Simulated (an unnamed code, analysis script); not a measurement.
**Collinear and non-collinear states of MnPd**

Do the moments of MnPd prefer to cant? Several patterns are started on spinors.

Method: PBE, PAW set soft_1, in the unnamed code.

## 1. Set-up

Symmetry: P4/mmm, No. 123, tetragonal system. Conventional cell: a = 2.877 Å, b = 2.877 Å, c = 3.585 Å, α = 90.00°, β = 90.00°, γ = 90.00°. Mn has 8 Pd at 2.71 Å and 4 Mn at 2.88 Å nearest. Pd has 8 Mn at 2.71 Å and 4 Pd at 2.88 Å nearest. Farther neighbours are not listed.

The cell of this run holds 6 atoms, 3 of them with a starting moment; values «a cell» refer to the cell of the run in question.

## 2. Starting state

First a free collinear run, to see which state the typed moments lead to.

File input.yaml:

```yaml
crystal:
  lattice:
    - [2.877, 2.877, 0.0]
    - [-2.877, 0.0, -3.585]
    - [-2.877, 2.877, 3.585]
  atoms:
    - { symbol: Mn, position: [0.3333333333, 0.6666666667, 0.6666666667], spin: 3.5 }
    - { symbol: Mn, position: [0.0, 0.0, 0.0], spin: 3.5 }
    - { symbol: Mn, position: [0.6666666667, 0.3333333333, 0.3333333333], spin: 3.5 }
    - { symbol: Pd, position: [0.6666666667, 0.3333333333, 0.8333333333] }
    - { symbol: Pd, position: [0.3333333333, 0.6666666667, 0.1666666667] }
    - { symbol: Pd, position: [0.0, 0.0, 0.5] }
magnetization:
  spin_polarized: true
kpoints:
  mp_grid: { grid: [6, 6, 4] }
hamiltonian:
  xc: pbe
  pseudopotentials: { kind: paw, paw: { folder: soft_1 } }
scf:
  occupations: { method: fermi_dirac, width: 0.05 }
  max_iter: 120
  convergence: { dr2_threshold: 1.0e-08 }
  lower_state_search: "off"
output:
  write_density: true
  write_potential: true
  elf: true
  volumetric_format: npy
```

On the command line:

```bash
$ dft run input.yaml --threads 2 --pin off --max-ram 5632MiB --backend cpu --events-out ev --progress --plain --runs-dir out
```

Numbers of over 12 decimals in the logs are rounded to 6 here.

The program printed:

```text
Engine: dft, aarch64-unknown-linux-gnu
Pseudopotentials: kind: paw
Pseudopotential: Mn, paw, valence charge 15, recommended cutoff 420 eV (normal), soft_1/Mn.paw
Pseudopotential: Pd, paw, valence charge 18, recommended cutoff 420 eV (normal), soft_1/Pd.paw
Functional definition: PBE
  parameter kappa = 0.804
  parameter beta = 0.066725
  exchange = pbe_x(kappa = kappa, mu = beta*pi^2/3)
  correlation = pbe_c(beta = beta)
Crystal: 6 atoms, lattice volume = 89.021 Å³
Basis set: ecut = 420 eV, 1743 PW (Γ)
Bands: 66, of which v1, the nominal top of the filled ones, is band 50 counted from 1 (49 counted from 0)
Symmetry: 12 space group operations
Space group: P4/mmm (ITA 123), of the structure as read, at distance tolerance 4.5e-5 Å
Magnetic group: BNS 123.339 (UNI 999), of the structure as read, at distance tolerance 4.5e-5 Å
k-points: 47 of 144
Non-local potential: Mn, projectors of the file, l = 0: 3, l = 1: 2, l = 2: 3, l = 3: 1
Non-local potential: Pd, projectors of the file, l = 0: 2, l = 1: 2, l = 2: 2, l = 3: 1
PAW form: soft (Blöchl's): semilocal exchange-correlation on the pseudo side does not see the compensation charge
PAW one-centre angular grid: Mn, 590 points (default); XC on 64 Gauss nodes
PAW one-centre angular grid: Pd, 590 points (default); XC on 64 Gauss nodes
Initial density: superposition of atomic densities (chi_scale 0.1, normalization cell)
Starting moments: Σ|m| = 10.5 μB on 3 of 6 sites
Initial wavefunctions: pseudopotential atomic-orbital guess
Functional: x = pbe(κ = 0.804, μ = 0.219515), c = pbe(β = 0.066725)
SCF iter   1: F=—  HF=-32637.091568 eV  |F-HF|=—  |Δ(HF+E_count)|=         —  Δρ=3.59e-1 (↑2.01e-1 ↓3.59e-1)  dr2=3.78e2  dr2_m=1.06e1  M=4.574 μB ∫|m|=5.037 μB  β_m=0.30  ethr=3.10e-3  ⟨swp⟩=4.9  Hψ=18788  notcnv=0  defer=50
preconditioner: auto → Kerker (q_TF=auto, 2.777 Å⁻¹)  [metal: Δε(μ)=0.003 eV  Ē_g=7.099 eV  σ=0.050 eV  W_gap=0.01  n_scr=24 (ndim 8)  ℏωp=28.1 eV  f_vac=0.000  D(μ)=9.53/eV (n_scr^D=130)]
spin=Collinear: Kerker preconditioning applied to the charge; magnetization (m = ρ↑ − ρ↓) channel mixes plain (no charge-response kernel on spin).
SCF iter   2: F=—  HF=-32624.838504 eV  |F-HF|=—  |Δ(HF+E_count)|=    1.23e1  Δρ=1.87e-1 (↑1.87e-1 ↓1.11e-1)  dr2=6.94e1  dr2_m=1.32e0  M=9.553 μB ∫|m|=9.638 μB  β_m=0.30  ethr=3.10e-3  ⟨swp⟩=4.0  Hψ=15388  notcnv=0  defer=395
SCF iter   3: F=—  HF=-32616.197030 eV  |F-HF|=—  |Δ(HF+E_count)|=    8.64e0  Δρ=7.02e-2 (↑3.04e-2 ↓7.02e-2)  dr2=3.69e0  dr2_m=1.18e0  M=12.406 μB ∫|m|=12.489 μB  β_m=0.30  ethr=3.10e-3  ⟨swp⟩=3.0  Hψ=13355  notcnv=0  defer=463
SCF iter   4: F=—  HF=-32615.860558 eV  |F-HF|=—  |Δ(HF+E_count)|=   3.36e-1  Δρ=4.00e-2 (↑4.00e-2 ↓3.84e-2)  dr2=3.50e-1  dr2_m=1.16e0  M=12.679 μB ∫|m|=12.799 μB  β_m=0.30  ethr=3.10e-3  ⟨swp⟩=2.1  Hψ=9548  notcnv=0  defer=475
SCF iter   5: F=—  HF=-32615.991023 eV  |F-HF|=—  |Δ(HF+E_count)|=   1.30e-1  Δρ=3.79e-2 (↑3.79e-2 ↓2.81e-2)  dr2=6.08e-2  dr2_m=8.83e-1  M=12.869 μB ∫|m|=13.009 μB  β_m=0.30  ethr=3.54e-4  ⟨swp⟩=2.0  Hψ=9108  notcnv=0  defer=475
Mixer restart at iter 5: flushing history
spin-set hold released at iteration 5 (the charge has settled, or the pull on large starting moments outlasts its swing): the magnetisation degrees of freedom join the quasi-Newton model from the next iteration; the mixer history was flushed
SCF iter   6: F=—  HF=-32616.056897 eV  |F-HF|=—  |Δ(HF+E_count)|=   6.59e-2  Δρ=2.57e-2 (↑2.57e-2 ↓2.38e-2)  dr2=2.27e-2  dr2_m=4.95e-1  M=12.957 μB ∫|m|=13.117 μB  β_m=0.65  ethr=6.14e-5  ⟨swp⟩=2.1  Hψ=9983  notcnv=0  defer=477
SCF iter   7: F=—  HF=-32616.225406 eV  |F-HF|=—  |Δ(HF+E_count)|=   1.69e-1  Δρ=1.45e-2 (↑1.45e-2 ↓8.40e-3)  dr2=3.63e-1  dr2_m=2.49e-2  M=13.147 μB ∫|m|=13.384 μB  β_m=0.52  ethr=2.29e-5  ⟨swp⟩=2.4  Hψ=11414  notcnv=0  defer=477
SCF iter   8: F=—  HF=-32616.173285 eV  |F-HF|=—  |Δ(HF+E_count)|=   5.21e-2  Δρ=9.91e-4 (↑9.91e-4 ↓6.66e-4)  dr2=8.89e-4  dr2_m=2.79e-4  M=13.192 μB ∫|m|=13.436 μB  β_m=0.56  ethr=2.29e-5  ⟨swp⟩=2.2  Hψ=12083  notcnv=0  defer=475
SCF iter   9: F=—  HF=-32616.173443 eV  |F-HF|=—  |Δ(HF+E_count)|=   1.58e-4  Δρ=4.00e-4 (↑3.10e-4 ↓4.00e-4)  dr2=3.18e-4  dr2_m=2.80e-5  M=13.193 μB ∫|m|=13.443 μB  β_m=0.78  ethr=8.98e-7  ⟨swp⟩=2.1  Hψ=8235  notcnv=0  defer=475
SCF iter  10: F=—  HF=-32616.173453 eV  |F-HF|=—  |Δ(HF+E_count)|=   1.08e-5  Δρ=1.17e-4 (↑9.84e-5 ↓1.17e-4)  dr2=6.74e-5  dr2_m=8.29e-7  M=13.190 μB ∫|m|=13.444 μB  β_m=0.89  ethr=3.21e-7  ⟨swp⟩=2.0  Hψ=7997  notcnv=0  defer=475
SCF iter  11: F=—  HF=-32616.173446 eV  |F-HF|=—  |Δ(HF+E_count)|=   7.31e-6  Δρ=4.51e-5 (↑4.51e-5 ↓3.84e-5)  dr2=1.78e-6  dr2_m=1.05e-6  M=13.190 μB ∫|m|=13.445 μB  β_m=0.86  ethr=6.81e-8  ⟨swp⟩=2.0  Hψ=7256  notcnv=0  defer=475
SCF iter  12: F=—  HF=-32616.173445 eV  |F-HF|=—  |Δ(HF+E_count)|=   1.18e-6  Δρ=1.74e-5 (↑1.14e-5 ↓1.74e-5)  dr2=8.99e-7  dr2_m=1.27e-8  M=13.190 μB ∫|m|=13.445 μB  β_m=0.93  ethr=1.80e-9  ⟨swp⟩=2.3  Hψ=8811  notcnv=0  defer=475
SCF iter  13: F=—  HF=-32616.173445 eV  |F-HF|=—  |Δ(HF+E_count)|=   7.72e-8  Δρ=2.65e-6 (↑1.81e-6 ↓2.65e-6)  dr2=2.55e-8  dr2_m=5.45e-10  M=13.189 μB ∫|m|=13.445 μB  β_m=0.97  ethr=9.08e-10  ⟨swp⟩=1.7  Hψ=6542  notcnv=0  defer=475
SCF iter  14: F=-32616.173445 eV  HF=-32616.173445 eV  |F-HF|=3.60e-9  |Δ(HF+E_count)|=   1.38e-9  Δρ=1.36e-6 (↑1.13e-6 ↓1.36e-6)  dr2=5.29e-9  dr2_m=1.00e-10  M=13.189 μB ∫|m|=13.445 μB  ethr=1.01e-11  ⟨swp⟩=8.0  Hψ=16730  notcnv=0
SCF 1 converged in 14 iterations: F = -32616.173445 eV  dr2 = 5.29e-9
  greatest PAW one-centre occupation: 1.000 electrons in one spin orbital (limit 2), on the Mn atom at site 2 (counted from 0), in its partial waves of l = 1
SCF converged after 14 iterations
Magnetization: 13.1895 μB (56.0947 up, 42.9053 down)
Absolute magnetization: 13.4451 μB (∫|ρ↑−ρ↓|, with the PAW one-centre terms)
Spin contamination: 0.2577 ħ² per cell (⟨S²⟩ above its minimum at these occupations)
Per-site moments (μB) at R_I (Å): [(3.908101, 1.118447), (3.908101, 1.118447), (3.908101, 1.118447), (0.371619, 1.118447), (0.371619, 1.118447), (0.371619, 1.118447)]
Free energy (F): -32616.173445 eV
Harris-Foulkes:  -32616.173445 eV  (|F-HF|=3.60e-9)
Internal energy: -32616.151263 eV  (E = F + TS)
E sigma→0 (E₀):  -32616.162354 eV
Entropy (-TS):   -0.022181 eV (-3.697 meV/atom)
Fermi energy:    17.320566 eV
--- Per-component energies (eV) ---
  E_band       = -1187.036864
  E_kinetic    = 2289.339753
  E_local      = -12019.801509  (includes V_loc(G=0)·N_el)
  E_nonlocal   = 2497.281798
  E_hartree    = 4661.437067
  E_xc         = -740.296783
  E_vxc        = -940.418662  (∫ρ·V_xc dr)
  E_paw        = -15420.447618  (= ΣΔE_a)
  E_vpaw       = -2336.314762  (= ΣTr[D̂ρ^β])
  E_aug_tail   = 0.001001  (compensation charges beyond the density's cutoff)
  E_ewald      = -13883.664972
  E_smearing   = -0.022181  (= −TS)
  E_closure    = 0.000000  (closes the sum)
  Σ components = -32616.173445   (vs F -32616.173445, Δ=0.00e0)
--- Band table (eV; the first three rows and the last of 94) ---
  k-point 0 ↑: bands = [... 46 lower, 15.5870, 15.7914, 15.7914, 15.7952, 16.0700, 16.0700, 16.4338, 16.7096, ... 12 higher]
  k-point 1 ↑: bands = [... 46 lower, 15.5420, 15.5785, 15.7414, 15.9574, 16.0634, 16.2305, 16.2468, 16.3124, ... 12 higher]
  k-point 2 ↑: bands = [... 46 lower, 15.4277, 15.5590, 15.7840, 15.7840, 15.9039, 15.9039, 16.1514, 16.4206, ... 12 higher]
  k-point 46 ↓: bands = [... 46 lower, 18.1127, 18.1894, 18.4392, 18.5871, 18.7106, 19.0151, 19.2803, 19.2834, ... 12 higher]
```

Elapsed: 21 s, on 2 threads of Arm Neoverse V2, shared host; peak memory 0.61 GiB; 41 s of CPU time.

Reading the cycles: dr2 is the Hartree energy of the density residual (eV), the measure of convergence; HF is the Harris–Foulkes estimate of the energy, which meets the free energy F at convergence.

Spin moment in the atom's sphere by atom:

```csv
atom,spin moment in the atom's sphere (μB)
Mn1,3.91
Mn2,3.91
Mn3,3.91
Pd4,0.37
Pd5,0.37
Pd6,0.37
```

Tables count atoms from 1; parts of the log count from 0.

The run ends ferromagnetic, with a net moment of 13.2 μB a cell. Only this order was typed.

Spin density in the ac plane at fractional y = 0.000, with atoms of Mn and Pd within 0.2 Å of it.

Values in e/Å³, 18 rows by 14 columns, each cell a mean:
```
5.0 2.9 0.7 0.2 0.0 0.0 0.0 0.0 0.0 0.0 0.1 0.3 1.3 3.6
1.6 1.0 0.3 0.1 0.0 0.0 0.0 0.0 0.0 0.0 0.1 0.2 0.5 1.2
0.3 0.2 0.1 0.0 0.0 0.0 0.0 0.0 0.0 0.0 0.0 0.1 0.1 0.2
0.1 0.1 0.0 0.0 0.0 0.0 0.0 0.0 0.0 0.0 0.0 0.0 0.0 0.1
0.0 0.0 0.0 0.0 0.0 0.0 0.0 0.0 0.0 0.0 0.0 0.0 0.0 0.0
0.0 0.0 0.0 0.0 0.0 0.0 0.0 0.0 0.0 0.0 0.0 0.0 0.0 0.0
0.1 0.1 0.0 0.0 0.0 0.0 0.0 0.0 0.0 0.0 0.0 0.0 0.1 0.1
0.2 0.2 0.1 0.0 0.0 0.0 0.0 0.0 0.0 0.0 0.0 0.0 0.1 0.2
0.3 0.2 0.1 0.0 0.0 0.0 0.0 0.0 0.0 0.0 0.0 0.0 0.1 0.3
0.3 0.2 0.1 0.0 0.0 0.0 0.0 0.0 0.0 0.0 0.0 0.0 0.1 0.2
0.1 0.1 0.1 0.0 0.0 0.0 0.0 0.0 0.0 0.0 0.0 0.0 0.1 0.1
0.0 0.0 0.0 0.0 0.0 0.0 0.0 0.0 0.0 0.0 0.0 0.0 0.0 0.0
0.0 0.0 0.0 0.0 0.0 0.0 0.0 0.0 0.0 0.0 0.0 0.0 0.0 0.0
0.0 0.0 0.0 0.0 0.0 0.0 0.0 0.0 0.0 0.0 0.0 0.0 0.0 0.0
0.2 0.1 0.1 0.0 0.0 0.0 0.0 0.0 0.0 0.0 0.0 0.0 0.1 0.2
0.8 0.5 0.2 0.1 0.0 0.0 0.0 0.0 0.0 0.0 0.0 0.1 0.3 0.6
3.8 2.2 0.6 0.2 0.0 0.0 0.0 0.0 0.0 0.0 0.1 0.2 1.0 2.7
7.3 4.0 0.9 0.2 0.0 0.0 0.0 0.0 0.0 0.0 0.1 0.3 1.7 5.1
```
Columns run along a (4.1 Å), rows up along c (5.4 Å). Atoms in or near the plane, at fractional coordinates: Mn at (0.00, 0.00), Pd at (0.00, 0.50).

Valence density in the ac plane at fractional y = 0.000, with atoms of Mn and Pd within 0.2 Å of it. It is the smooth field of the valence electrons, not physical close to the nuclei.

Ten steps, logarithmic in the rise over the least value, from '0' (0 e/Å³) to '9' (26 e/Å³), each cell a mean:
```
98410000000268
65210000000146
22100000000012
10000000000000
11000000000001
32100000000122
65310000001245
87520000001367
88631000001478
87531000001368
76420000001256
43210000000123
11000000000011
00000000000000
21000000000011
54200000000124
87410000000257
98520000000269
```
Columns run along a (4.1 Å), rows up along c (5.4 Å). Atoms in or near the plane, at fractional coordinates: Mn at (0.00, 0.00), Pd at (0.00, 0.50).

ELF in the ac plane at fractional y = 0.000, with atoms of Mn and Pd within 0.2 Å of it. It is the smooth field of the valence electrons, not physical close to the nuclei.

Values, 18 rows by 14 columns, each cell a mean:
```
0.71 0.62 0.37 0.19 0.20 0.27 0.27 0.27 0.28 0.26 0.17 0.23 0.48 0.65
0.51 0.43 0.25 0.16 0.24 0.28 0.27 0.26 0.27 0.27 0.20 0.17 0.32 0.46
0.24 0.20 0.17 0.21 0.28 0.28 0.26 0.26 0.27 0.29 0.26 0.19 0.17 0.22
0.19 0.20 0.24 0.29 0.30 0.28 0.26 0.25 0.27 0.29 0.31 0.28 0.22 0.20
0.25 0.25 0.27 0.30 0.30 0.28 0.25 0.24 0.26 0.29 0.31 0.30 0.26 0.25
0.34 0.31 0.25 0.25 0.28 0.27 0.24 0.24 0.25 0.28 0.27 0.25 0.27 0.32
0.43 0.42 0.33 0.25 0.25 0.26 0.24 0.23 0.25 0.26 0.24 0.26 0.38 0.42
0.30 0.36 0.42 0.32 0.22 0.24 0.23 0.22 0.24 0.23 0.24 0.36 0.42 0.34
0.23 0.30 0.44 0.36 0.22 0.23 0.23 0.22 0.23 0.22 0.25 0.40 0.40 0.27
0.26 0.33 0.43 0.34 0.22 0.23 0.23 0.22 0.23 0.23 0.24 0.38 0.41 0.31
0.40 0.41 0.38 0.27 0.23 0.25 0.23 0.23 0.24 0.25 0.23 0.30 0.41 0.41
0.39 0.35 0.26 0.24 0.27 0.27 0.24 0.23 0.25 0.27 0.26 0.24 0.30 0.37
0.26 0.25 0.26 0.29 0.30 0.28 0.25 0.24 0.26 0.28 0.30 0.28 0.25 0.26
0.22 0.23 0.27 0.31 0.31 0.28 0.25 0.25 0.26 0.29 0.31 0.30 0.25 0.22
0.20 0.18 0.18 0.24 0.29 0.28 0.26 0.26 0.27 0.29 0.28 0.22 0.17 0.19
0.40 0.33 0.19 0.17 0.26 0.28 0.27 0.26 0.27 0.28 0.22 0.16 0.25 0.36
0.66 0.57 0.34 0.18 0.21 0.27 0.27 0.27 0.28 0.26 0.17 0.21 0.44 0.60
0.78 0.68 0.42 0.21 0.19 0.27 0.28 0.27 0.28 0.25 0.16 0.25 0.53 0.72
```
Columns run along a (4.1 Å), rows up along c (5.4 Å). Atoms in or near the plane, at fractional coordinates: Mn at (0.00, 0.00), Pd at (0.00, 0.50).

## 3. Denser mesh

Levels at the Fermi energy are partly filled, so moments and energy differences can hang on the k-mesh, and the state is solved again on a denser one.

input.yaml, the sections that differ from step 2:

```yaml
crystal:
  lattice:
    - [2.877, 2.877, 0.0]
    - [-2.877, 0.0, -3.585]
    - [-2.877, 2.877, 3.585]
  atoms:
    - { symbol: Mn, position: [0.3333333333, 0.6666666667, 0.6666666667], spin: 3.91 }
    - { symbol: Mn, position: [0.0, 0.0, 0.0], spin: 3.91 }
    - { symbol: Mn, position: [0.6666666667, 0.3333333333, 0.3333333333], spin: 3.91 }
    - { symbol: Pd, position: [0.6666666667, 0.3333333333, 0.8333333333] }
    - { symbol: Pd, position: [0.3333333333, 0.6666666667, 0.1666666667] }
    - { symbol: Pd, position: [0.0, 0.0, 0.5] }
kpoints:
  mp_grid: { grid: [11, 11, 7] }
basis:
  ecutwfc: 420.0
checkpoint:
  read: start
  write: ck
  compress: false
  write_wavefunctions: false
  write_every: 100000
# magnetization, hamiltonian, scf: as in step 2
# output: removed
```

On the command line:

```bash
$ dft run input.yaml --threads 4 --pin off --max-ram 11264MiB --backend cpu --events-out ev --progress --plain --runs-dir out
```

The program printed:

```text
[...]
Per-site moments (μB) at R_I (Å): [(3.885821, 1.118447), (3.885821, 1.118447), (3.885821, 1.118447), (0.357415, 1.118447), (0.357415, 1.118447), (0.357415, 1.118447)]
Free energy (F): -32616.154171 eV
[...]
Internal energy: -32616.130140 eV  (E = F + TS)
E sigma→0 (E₀):  -32616.142156 eV
Entropy (-TS):   -0.024031 eV (-4.005 meV/atom)
Fermi energy:    17.327501 eV
[...]
[key lines of the parts left out:]
SCF converged after 8 iterations
Magnetization: 13.0356 μB (56.0178 up, 42.9822 down)
```

Wall time 29 s (4 threads); peak memory 1.7 GiB.

Spin moment in the atom's sphere by atom:

```csv
atom,spin moment in the atom's sphere (μB)
Mn1,3.89
Mn2,3.89
Mn3,3.89
Pd4,0.36
Pd5,0.36
Pd6,0.36
```

The run ends ferromagnetic, with a net moment of 13.0 μB a cell, against 13.2 μB on the first mesh.

Signs and angles in the names of the patterns follow the order of the magnetic atoms in the input, which need not be their order in space.

In the spinor runs that follow the search for lower states is off.

## 4. Start: ferro

The parallel pattern comes first.

input.yaml, the sections that differ from step 3:

```yaml
crystal:
  lattice:
    - [2.877, 2.877, 0.0]
    - [-2.877, 0.0, -3.585]
    - [-2.877, 2.877, 3.585]
  atoms:
    - { symbol: Mn, position: [0.3333333333, 0.6666666667, 0.6666666667], spin: 3.89, spin_axis: [0.0, 0.0, 1.0] }
    - { symbol: Mn, position: [0.0, 0.0, 0.0], spin: 3.89, spin_axis: [0.0, 0.0, 1.0] }
    - { symbol: Mn, position: [0.6666666667, 0.3333333333, 0.3333333333], spin: 3.89, spin_axis: [0.0, 0.0, 1.0] }
    - { symbol: Pd, position: [0.6666666667, 0.3333333333, 0.8333333333] }
    - { symbol: Pd, position: [0.3333333333, 0.6666666667, 0.1666666667] }
    - { symbol: Pd, position: [0.0, 0.0, 0.5] }
magnetization:
  noncollinear: true
# kpoints, hamiltonian, scf, basis: as in step 3
# checkpoint: removed
```

On the command line:

```bash
$ dft run input.yaml --threads 2 --pin off --max-ram 5632MiB --backend cpu --events-out ev --progress --plain --runs-dir out
```

The program printed:

```text
[...]
Crystal: 6 atoms, lattice volume = 89.021 Å³
Basis set: ecut = 420 eV, 1743 PW (Γ)
Bands: 120, of which v1, the nominal top of the filled ones, is band 99 counted from 1 (98 counted from 0)
Symmetry: 12 space group operations + 12 with time reversal
Moments: of one size on atoms that these operations exchange, one fixing the others by the rotation that the starting moments gave each, and all in one plane where the starting moments lie in one or along one axis (crystal.symmetry.detect: false holds none)
k-points: 234 of 847
[...]
Starting moments: Σ|m| = 11.67 μB on 3 of 6 sites
[...]
SCF iter   1: F=—  HF=-32635.529222 eV  |F-HF|=—  |Δ(HF+E_count)|=         —  Δρ=5.22e-1  dr2=3.61e2  dr2_m=1.52e1  ethr=3.10e-3  |M|=5.24e0 ∫|m|=5.48e0 μB  |m|>n=0.0e0 m-floor=0.0e0 τ_xc=0.0e0  β_m=0.30  ⟨swp⟩=4.0  Hψ=78726  notcnv=0  defer=3
[...]
spin=Noncollinear: Kerker preconditioning applied to the charge; magnetization (m_x, m_y, m_z) channels mix plain (no charge-response kernel on spin).
SCF iter   2: F=—  HF=-32623.550504 eV  |F-HF|=—  |Δ(HF+E_count)|=    1.20e1  Δρ=2.92e-1  dr2=6.67e1  dr2_m=1.66e0  ethr=3.10e-3  |M|=8.91e0 ∫|m|=8.97e0 μB  |m|>n=0.0e0 m-floor=0.0e0 τ_xc=0.0e0  β_m=0.30  ⟨swp⟩=4.0  Hψ=76449  notcnv=0  defer=563
[...]
SCF iter   5: F=—  HF=-32615.521569 eV  |F-HF|=—  |Δ(HF+E_count)|=   1.39e-1  Δρ=1.67e-2  dr2=6.14e-2  dr2_m=5.67e-2  ethr=3.21e-4  |M|=1.28e1 ∫|m|=1.30e1 μB  |m|>n=0.0e0 m-floor=0.0e0 τ_xc=0.0e0  β_m=0.30  ⟨swp⟩=2.5  Hψ=55599  notcnv=0  defer=1106
[...]
spin-set hold released at iteration 5 (site moments contracting): the magnetisation degrees of freedom join the quasi-Newton model from the next iteration; the mixer history was flushed
SCF iter   6: F=—  HF=-32615.825102 eV  |F-HF|=—  |Δ(HF+E_count)|=   3.04e-1  Δρ=1.48e-2  dr2=2.06e-2  dr2_m=4.46e-2  ethr=6.20e-5  |M|=1.28e1 ∫|m|=1.31e1 μB  |m|>n=0.0e0 m-floor=0.0e0 τ_xc=0.0e0  β_m=0.65  ⟨swp⟩=2.1  Hψ=56385  notcnv=0  defer=1140
[...]
SCF iter  14: F=-32616.154171 eV  HF=-32616.154171 eV  |F-HF|=2.43e-9  |Δ(HF+E_count)|=   1.72e-9  Δρ=1.88e-6  dr2=3.87e-9  dr2_m=4.08e-11  ethr=1.01e-11  |M|=1.30e1 ∫|m|=1.33e1 μB  |m|>n=0.0e0 m-floor=0.0e0 τ_xc=0.0e0  ⟨swp⟩=2.0  Hψ=51866  notcnv=0
SCF 1 converged in 14 iterations: F = -32616.154171 eV  dr2 = 3.87e-9
[...]
SCF converged after 14 iterations
Stability not checked: this state was not tested for a lower state beside it, because this non-collinear magnet's GGA is evaluated by the locally collinear projection, under which the energy is not smooth in the magnetisation (locally_collinear_gga; see scf.lower_state_search)
Magnetization: |M| = 13.0356 μB,  M = (+0.0000, +0.0000, +13.0356) μB
Absolute magnetization: 13.3391 μB (∫|m|, with the PAW one-centre terms)
Moment direction: held on its axis by an average over the rotations of spin about it
  site 0: m = (+0.0000, +0.0000, +3.8858) μB, |m| = 3.8858 μB  (R = 1.12 Å)
  site 1: m = (+0.0000, +0.0000, +3.8858) μB, |m| = 3.8858 μB  (R = 1.12 Å)
  site 2: m = (+0.0000, +0.0000, +3.8858) μB, |m| = 3.8858 μB  (R = 1.12 Å)
  site 3: m = (+0.0000, +0.0000, +0.3574) μB, |m| = 0.3574 μB  (R = 1.12 Å)
  site 4: m = (+0.0000, +0.0000, +0.3574) μB, |m| = 0.3574 μB  (R = 1.12 Å)
  site 5: m = (+0.0000, +0.0000, +0.3574) μB, |m| = 0.3574 μB  (R = 1.12 Å)
Free energy (F): -32616.154171 eV
[...]
Internal energy: -32616.130140 eV  (E = F + TS)
E sigma→0 (E₀):  -32616.142156 eV
Entropy (-TS):   -0.024031 eV (-4.005 meV/atom)
Fermi energy:    17.327520 eV
[...]
```

Run time: 5.3 min. Hardware: 2 threads; peak memory 3.3 GiB.

It ends ferromagnetic; the largest site carries 3.89 μB.

Spin moment in the atom's sphere by atom:

```csv
atom,x (μB),y (μB),z (μB),size
Mn1,0.00,0.00,3.89,3.89
Mn2,0.00,0.00,3.89,3.89
Mn3,0.00,0.00,3.89,3.89
Pd4,0.00,0.00,0.36,0.36
Pd5,0.00,0.00,0.36,0.36
Pd6,0.00,0.00,0.36,0.36
```

(Continued in part 2 of 2.)

[Logs and program files are shortened in this print: banners, set-up blocks, solver, clock and traceback lines can be left out without a mark of their own.]

[Logs are printed without paths, hosts, clocks, repeated set-up lines and the standing remarks that a program may print on its own settings, such as how far it seeks lower states.]

[Hosts, paths, dates, database ids (printed as entryN), source tags and the programs' standing remarks are cut or masked in the printed files.]
